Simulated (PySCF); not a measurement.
Gas-phase reaction: 2 GeH2Cl2 + H2 + Ge2H6 = 4 GeH3Cl

Computed with PySCF and rigid-rotor harmonic-oscillator thermochemistry at 1 bar. † marks an energy on the PBE0/def2-TZVP geometry and frequencies; other levels use their own. MP2 freezes the core. 6-31G* has spherical d functions here. All species are closed-shell singlets. B3LYP is the form with VWN-RPA correlation. Ge: all electrons, no relativistic terms. MP2 isn't extrapolated to the basis-set limit; its ΔH°(298 K) is 19.3 kJ in def2-SVP and 29.1 kJ in def2-TZVPP. The harmonic model lacks anharmonicity and excited electronic states, which grow with temperature; levels with a mode under 35 cm⁻¹ are left out. Internal rotation in Ge2H6 is treated as a harmonic vibration of one conformer, which makes the entropy rough.

ΔH° and ΔS° at 298 K: B3LYP/6-31G* 17 kJ, 23 J/K; MP2/def2-TZVPP† 29 kJ, 24 J/K; PBE/def2-TZVP† 30 kJ, 24 J/K; LDA/def2-TZVP† 34 kJ, 24 J/K; ωB97M-V/def2-TZVP† 21 kJ, 24 J/K.

Question: With the heat capacities included, give log10 K (1 bar) at 500, 800, 1000, 1200, 1800 K from B3LYP/6-31G*, MP2/def2-TZVPP†, PBE/def2-TZVP†, LDA/def2-TZVP†, ωB97M-V/def2-TZVP†.

Answer: 
```json
[
 {"T (K)": "500", "B3LYP/6-31G*": "-0.7", "MP2/def2-TZVPP†": "-2.0", "PBE/def2-TZVP†": "-2.0", "LDA/def2-TZVP†": "-2.5", "ωB97M-V/def2-TZVP†": "-1.2"},
 {"T (K)": "800", "B3LYP/6-31G*": "-0.4", "MP2/def2-TZVPP†": "-1.1", "PBE/def2-TZVP†": "-1.1", "LDA/def2-TZVP†": "-1.4", "ωB97M-V/def2-TZVP†": "-0.6"},
 {"T (K)": "1000", "B3LYP/6-31G*": "-0.3", "MP2/def2-TZVPP†": "-0.9", "PBE/def2-TZVP†": "-0.9", "LDA/def2-TZVP†": "-1.1", "ωB97M-V/def2-TZVP†": "-0.5"},
 {"T (K)": "1200", "B3LYP/6-31G*": "-0.2", "MP2/def2-TZVPP†": "-0.7", "PBE/def2-TZVP†": "-0.8", "LDA/def2-TZVP†": "-1.0", "ωB97M-V/def2-TZVP†": "-0.4"},
 {"T (K)": "1800", "B3LYP/6-31G*": "-0.2", "MP2/def2-TZVPP†": "-0.5", "PBE/def2-TZVP†": "-0.5", "LDA/def2-TZVP†": "-0.7", "ωB97M-V/def2-TZVP†": "-0.3"}
]
```
